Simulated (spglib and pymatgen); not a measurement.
Space group P6₃mc (No. 186); a = b = 6.2925 Å, c = 10.3107 Å, α = β = 90.00°, γ = 120.00°

| atom | site | symmetry | x | y | z |
|---|---|---|---|---|---|
| Ba | 2b | 3m. | 0.6667 | 0.3333 | 0.4953 |
| In | 2b | 3m. | 0.3333 | 0.6667 | 0.3751 |
| Co | 6c | .m. | 0.3404 | 0.1702 | 0.1864 |
| Co | 2a | 3m. | 0.0000 | 0.0000 | 0.4390 |
| O | 6c | .m. | 0.1680 | 0.3361 | 0.4991 |
| O | 2a | 3m. | 0.0000 | 0.0000 | 0.2482 |
| O | 6c | .m. | 0.0012 | 0.5006 | 0.2541 |

**Question.** Do the factor-group analysis of the Γ-point phonons.

**Answer.** Point group 6mm, 26 atoms in the primitive cell, 78 modes. Γ = 10A1 + 3A2 + 10B1 + 3B2 + 13E1 + 13E2. Acoustic: A1 + E1. IR active: 9A1 + 12E1. Raman active: 9A1 + 12E1 + 13E2. Silent: 3A2 + 10B1 + 3B2. (Labels as in phonopy's character tables, standard setting.)

The structure is the DFT-relaxed one (GGA, GGA+U or r2SCAN) of Materials Project entry mp-22402. Worked out with spglib and pymatgen to 0.01 Å.
